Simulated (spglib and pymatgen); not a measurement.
**Sm$_{3}$SbO$_{7}$ structure problem**

An unreduced description of a crystal follows.

```
Sm3SbO7
1.0
    5.44914    -8.48103    -1.07814
   -6.14311    -2.32373     0.82165
   -8.88868     3.41264    -3.48261
O Sb Sm
14 2 6
Direct
  0.26288   0.24010   0.14089
  0.25788   0.08420   0.91499
  0.25828   0.63840   0.35899
  0.64648   0.08380   0.30179
  0.39388   0.47810   0.77189
  0.69898   0.36790   0.57699
  0.69238   0.88110   0.07039
  0.96438   0.83710   0.84239
  0.39888   0.07580   0.55599
  0.64468   0.64240   0.74359
  0.39848   0.63440   0.99919
  0.95778   0.35030   0.33579
  0.01208   0.63400   0.61099
  0.01028   0.07980   0.16559
  0.32988   0.35910   0.95789
  0.32688   0.85910   0.45489
  0.79618   0.14270   0.17339
  0.32778   0.14110   0.70659
  0.32898   0.57550   0.20779
  0.83408   0.35910   0.46209
  0.86058   0.57710   0.73779
  0.82268   0.85910   0.95069
```

### Question
Determine the space group and list the independent atoms.

### Answer
Orthorhombic, point group 222, Pearson symbol oS44; the primitive cell holds 22 atoms. Sites, in one of the equivalent choices of origin:

Space group C222₁ (No. 20); a = 7.6367 Å, b = 10.8135 Å, c = 7.6792 Å, α = 90.00°, β = 90.00°, γ = 90.00°

```csv
atom,site,symmetry,x,y,z
Sm,4a,2..,0.4943,0.0000,0.0000
Sm,8c,1,0.2658,0.2664,0.2508
Sb,4a,2..,0.9985,0.0000,0.0000
O,8c,1,0.1941,0.1240,0.4727
O,8c,1,0.1934,0.1229,0.0291
O,4b,.2.,0.0000,0.3706,0.2500
O,4b,.2.,0.0000,0.6360,0.2500
O,4b,.2.,0.0000,0.0655,0.7500
```

Structure: Materials Project mp-1191597, relaxed with DFT. By spglib and pymatgen, symprec 0.01 Å.
